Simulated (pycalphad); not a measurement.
CALPHAD calculation (pycalphad, COST 507 light-alloy database (1999)), 1 atm. The database dates from 1999; later assessments differ in places, in temperatures and in the compounds included. Phase fractions are per mole of atoms.

Alloy Al-71.1Zn (at.%). At 710 K the liquid holds 76.2 and the fcc solid 44.7 at.% Zn; the final invariant liquid holds 88.3 at.%.

### Question
Use the Scheil equation x_L = x₀ f_L^(k−1) with a constant partition coefficient to estimate the liquid left at the invariant point, and compare with a stepwise Scheil-Gulliver run on the full database.

### Answer
k = 0.59, so f_L = (88.3/71.1)^(1/(k − 1)) ≈ 0.59. The stepwise run (steps of 2 K), in which k changes along the path, leaves 0.53 at 654 K.
